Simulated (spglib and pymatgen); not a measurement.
This cell was written in a non-standard basis with a shifted origin.

```yaml
crystal:
  lattice:
    - [-2.72011, 2.72011, 5.96992]
    - [2.72011, -2.72011, 5.96992]
    - [0.00000, 5.44022, 0.00000]
  atoms:
    - { symbol: O, position: [0.22085, 0.22875, 0.06341] }
    - { symbol: O, position: [0.96144, 0.15612, 0.77907] }
    - { symbol: O, position: [0.74973, 0.69987, 0.25019] }
    - { symbol: O, position: [0.30483, 0.31273, 0.56341] }
    - { symbol: O, position: [0.67710, 0.44046, 0.53453] }
    - { symbol: O, position: [0.83371, 0.78385, 0.75019] }
    - { symbol: O, position: [0.09312, 0.85648, 0.03453] }
    - { symbol: O, position: [0.37746, 0.57214, 0.27907] }
    - { symbol: Sr, position: [0.40228, 0.88130, 0.15680] }
    - { symbol: Sr, position: [0.65228, 0.13130, 0.65680] }
    - { symbol: W, position: [0.90228, 0.38130, 0.15680] }
    - { symbol: W, position: [0.15228, 0.63130, 0.65680] }
```

Task: Find the space group, the conventional cell and the occupied Wyckoff positions.

Result: Tetragonal, point group 4/m, Pearson symbol tI24; the primitive cell holds 12 atoms. Sites, in one of the equivalent choices of origin:

Space group I4₁/a, origin choice 1 (No. 88); a = b = 5.4402 Å, c = 11.9398 Å, α = β = γ = 90.00°

```tsv
atom	site	symmetry	x	y	z
Sr	4a	-4..	0.0000	0.0000	0.0000
W	4b	-4..	0.0000	0.0000	0.5000
O	16f	1	0.2644	0.1422	0.1670
```

Structure: Materials Project mp-19163, relaxed with DFT. (spglib and pymatgen; tolerance 0.01 Å.)
